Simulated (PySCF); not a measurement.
C3H6O2Si, SMILES C[C@H]1O[SiH2]C1=O.

The structure is a stationary point at PBE0-D3(BJ)/def2-SVP. The structure was generated by enumeration; whether it is a known compound was not checked.

Computed with PySCF with PBE/def2-TZVP.

Gas-phase values at a fixed geometry.

Computed frontier levels, gap, dipole moment and polarisability:
| Property | Value |
|---|---|
| highest occupied level | -5.61 eV |
| lowest empty level | -2.75 eV |
| orbital gap | 2.86 eV |
| dipole moment | 0.93 D |
| quadrupole, principal values (traceless, Buckingham form, about the centre of nuclear charge) | -10.71, 3.24, 7.47 D·Å |
| mean static polarisability | 69.1 bohr³ (10.24 Å³) |
| polarisability, principal values | 56.5, 63.2, 87.6 bohr³ |
